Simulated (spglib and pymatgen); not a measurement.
**EuSbPt structure problem**

This cell was written in a non-standard basis with a shifted origin.

```cif
data_Eu4Pt4Sb4
_chemical_formula_sum 'Eu4 Pt4 Sb4'
_space_group_name_H-M_alt 'P 1'
_space_group_IT_number 1
_cell_length_a 4.65661
_cell_length_b 9.21744
_cell_length_c 11.94581
_cell_angle_alpha 39.502
_cell_angle_beta 67.057
_cell_angle_gamma 59.656
loop_
_space_group_symop_operation_xyz
  'x, y, z'
loop_
_atom_site_label
_atom_site_type_symbol
_atom_site_fract_x
_atom_site_fract_y
_atom_site_fract_z
_atom_site_occupancy
Eu1 Eu 0.57422 0.68860 0.12166 1
Eu2 Eu 0.46752 0.31300 0.10396 1
Eu3 Eu 0.57422 0.70630 0.60396 1
Eu4 Eu 0.46752 0.29530 0.62166 1
Pt1 Pt 0.85635 0.71943 0.30870 1
Pt2 Pt 0.18539 0.89039 0.80870 1
Pt3 Pt 0.18539 0.28217 0.91692 1
Pt4 Pt 0.85635 0.11121 0.41692 1
Sb1 Sb 0.18081 0.90602 0.29765 1
Sb2 Sb 0.86093 0.09558 0.92797 1
Sb3 Sb 0.86093 0.72590 0.79765 1
Sb4 Sb 0.18081 0.27570 0.42797 1
```

**Question.** Reduce this cell to its standard setting and name the space group.

**Answer.** Orthorhombic, point group mmm, Pearson symbol oP12; the primitive cell holds 12 atoms. Sites, in one of the equivalent choices of origin:

Space group Pnma (No. 62); a = 7.5988 Å, b = 4.6566 Å, c = 7.9547 Å, α = β = γ = 90.00°

```tsv
atom	site	symmetry	x	y	z
Eu	4c	.m.	0.0089	0.2500	0.6966
Sb	4c	.m.	0.1848	0.2500	0.0901
Pt	4c	.m.	0.3041	0.2500	0.4145
```

The structure is the DFT-relaxed one (GGA, GGA+U or r2SCAN) of Materials Project entry mp-20923. Worked out with spglib and pymatgen to 0.01 Å.
